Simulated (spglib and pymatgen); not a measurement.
**Tb3Sc2S7 structure problem**

Here is the system:

```yaml
crystal:
  lattice:
    - [6.22639, -1.87295, 0.00000]
    - [6.22639, 1.87295, 0.00000]
    - [-2.98964, 0.00000, 10.99588]
  atoms:
    - { symbol: Tb, position: [0.69624, 0.69624, 0.79837] }
    - { symbol: Tb, position: [0.30376, 0.30376, 0.20163] }
    - { symbol: Tb, position: [0.00000, 0.00000, 0.00000] }
    - { symbol: Sc, position: [0.88900, 0.88900, 0.57066] }
    - { symbol: Sc, position: [0.11100, 0.11100, 0.42934] }
    - { symbol: S, position: [0.73602, 0.73602, 0.36251] }
    - { symbol: S, position: [0.26398, 0.26398, 0.63749] }
    - { symbol: S, position: [0.33753, 0.33753, 0.94574] }
    - { symbol: S, position: [0.66247, 0.66247, 0.05426] }
    - { symbol: S, position: [0.03255, 0.03255, 0.77603] }
    - { symbol: S, position: [0.96745, 0.96745, 0.22397] }
    - { symbol: S, position: [0.50000, 0.50000, 0.50000] }
```

Find the space group, the conventional cell and the occupied Wyckoff positions.

Monoclinic, point group 2/m, Pearson symbol mS24; the primitive cell holds 12 atoms. Sites, in one of the equivalent choices of origin:

Space group C2/m (No. 12); a = 12.453 Å, b = 3.746 Å, c = 11.395 Å, α = γ = 90.00°, β = 105.21°

```
atom  site  symmetry       x       y       z
----  ----  --------  ------  ------  ------
Tb      4i         m  0.3038  0.0000  0.2016
Tb      2a       2/m  0.0000  0.0000  0.0000
Sc      4i         m  0.1110  0.0000  0.4293
S       4i         m  0.2640  0.0000  0.6375
S       4i         m  0.1625  0.5000  0.0543
S       4i         m  0.0326  0.0000  0.7760
S       2d       2/m  0.0000  0.5000  0.5000
```

Coordinates from mp-1217634 of the Materials Project (computed, not measured). Worked out with spglib and pymatgen to 0.01 Å.
